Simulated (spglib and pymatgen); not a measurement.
Space group Cmc2₁ (No. 36); a = 3.9181 Å, b = 10.3626 Å, c = 3.9730 Å, α = 90.00°, β = 90.00°, γ = 90.00°

| atom | site | symmetry | x | y | z |
|---|---|---|---|---|---|
| K | 4a | m.. | 0.0000 | 0.6391 | 0.2394 |
| H | 4a | m.. | 0.0000 | 0.0319 | 0.5963 |
| O | 4a | m.. | 0.0000 | 0.1028 | 0.7588 |

Q: List the strongest reflections for Ag Kα radiation (λ = 0.560885 Å).

A: Simulated powder pattern, Ag Kα, λ = 0.560885 Å (kinematic, ideal powder, no thermal factors, no anomalous dispersion; the 30 strongest lines at most, above 1 %, up to 2θ = 30°):

| 2θ (°) | d (Å) | I/Imax (%) | hkl |
|---|---|---|---|
| 8.78 | 3.665 | 7.0 | (110) |
| 10.21 | 3.153 | 24 | (021) |
| 11.95 | 2.694 | 100 | (111) |
| 12.43 | 2.591 | 59 | (040)+(130) |
| 14.85 | 2.170 | 48 | (131)+(041) |
| 16.23 | 1.986 | 18 | (002) |
| 16.46 | 1.959 | 19 | (200) |
| 18.48 | 1.746 | 3.2 | (112) |
| 19.41 | 1.664 | 28 | (151)+(221) |
| 20.40 | 1.584 | 3.7 | (061) |
| 20.49 | 1.576 | 24 | (042)+(132) |
| 20.68 | 1.563 | 13 | (240) |
| 22.24 | 1.454 | 4.0 | (241) |
| 23.20 | 1.395 | 10 | (202) |
| 23.37 | 1.385 | 6.3 | (170) |
| 24.77 | 1.308 | 2.2 | (171) |
| 25.01 | 1.295 | 2.7 | (080)+(310) |
| 25.25 | 1.283 | 2.1 | (023) |
| 26.03 | 1.245 | 7.1 | (113) |
| 26.32 | 1.232 | 14 | (311)+(081) |
| 26.40 | 1.228 | 11 | (242) |
| 26.54 | 1.222 | 2.2 | (330) |
| 27.52 | 1.179 | 4.7 | (133)+(043) |
| 27.79 | 1.168 | 4.0 | (331) |
| 28.58 | 1.136 | 6.3 | (172) |
| 29.96 | 1.085 | 3.2 | (082)+(312) |

Structure: Materials Project mp-626785, relaxed with DFT. Analysis: spglib and pymatgen, 0.01 Å.
